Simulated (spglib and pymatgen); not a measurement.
## Sr$_{3}$Sn$_{3}$Au$_{8}$ in Pnnm

Space group Pnnm (No. 58); a = 9.803 Å, b = 14.270 Å, c = 4.806 Å, α = 90.00°, β = 90.00°, γ = 90.00°

| atom | site | symmetry | x | y | z |
|---|---|---|---|---|---|
| Sr | 4g | ..m | 0.0053 | 0.1960 | 0.0000 |
| Sr | 2c | ..2/m | 0.0000 | 0.5000 | 0.0000 |
| Sn | 4g | ..m | 0.6547 | 0.1729 | 0.0000 |
| Sn | 2b | ..2/m | 0.0000 | 0.0000 | 0.5000 |
| Au | 4g | ..m | 0.1976 | 0.0017 | 0.0000 |
| Au | 4g | ..m | 0.2787 | 0.3732 | 0.0000 |
| Au | 4g | ..m | 0.2158 | 0.1347 | 0.5000 |
| Au | 4g | ..m | 0.3762 | 0.1587 | 0.0000 |

Expand the sites to the full conventional cell.

28 atoms, in fractional coordinates:

```json
[
 {"atom": "Sr", "x": "0.0053", "y": "0.1960", "z": "0.0000"},
 {"atom": "Sr", "x": "0.4947", "y": "0.6960", "z": "0.5000"},
 {"atom": "Sr", "x": "0.5053", "y": "0.3040", "z": "0.5000"},
 {"atom": "Sr", "x": "0.9947", "y": "0.8040", "z": "0.0000"},
 {"atom": "Sr", "x": "0.0000", "y": "0.5000", "z": "0.0000"},
 {"atom": "Sr", "x": "0.5000", "y": "0.0000", "z": "0.5000"},
 {"atom": "Sn", "x": "0.1547", "y": "0.3271", "z": "0.5000"},
 {"atom": "Sn", "x": "0.3453", "y": "0.8271", "z": "0.0000"},
 {"atom": "Sn", "x": "0.6547", "y": "0.1729", "z": "0.0000"},
 {"atom": "Sn", "x": "0.8453", "y": "0.6729", "z": "0.5000"},
 {"atom": "Sn", "x": "0.0000", "y": "0.0000", "z": "0.5000"},
 {"atom": "Sn", "x": "0.5000", "y": "0.5000", "z": "0.0000"},
 {"atom": "Au", "x": "0.1976", "y": "0.0017", "z": "0.0000"},
 {"atom": "Au", "x": "0.3024", "y": "0.5017", "z": "0.5000"},
 {"atom": "Au", "x": "0.6976", "y": "0.4983", "z": "0.5000"},
 {"atom": "Au", "x": "0.8024", "y": "0.9983", "z": "0.0000"},
 {"atom": "Au", "x": "0.2213", "y": "0.8732", "z": "0.5000"},
 {"atom": "Au", "x": "0.2787", "y": "0.3732", "z": "0.0000"},
 {"atom": "Au", "x": "0.7213", "y": "0.6268", "z": "0.0000"},
 {"atom": "Au", "x": "0.7787", "y": "0.1268", "z": "0.5000"},
 {"atom": "Au", "x": "0.2158", "y": "0.1347", "z": "0.5000"},
 {"atom": "Au", "x": "0.2842", "y": "0.6347", "z": "0.0000"},
 {"atom": "Au", "x": "0.7158", "y": "0.3653", "z": "0.0000"},
 {"atom": "Au", "x": "0.7842", "y": "0.8653", "z": "0.5000"},
 {"atom": "Au", "x": "0.1238", "y": "0.6587", "z": "0.5000"},
 {"atom": "Au", "x": "0.3762", "y": "0.1587", "z": "0.0000"},
 {"atom": "Au", "x": "0.6238", "y": "0.8413", "z": "0.0000"},
 {"atom": "Au", "x": "0.8762", "y": "0.3413", "z": "0.5000"}
]
```

The structure is the DFT-relaxed one (GGA, GGA+U or r2SCAN) of Materials Project entry mp-1194481. By spglib and pymatgen, symprec 0.01 Å.
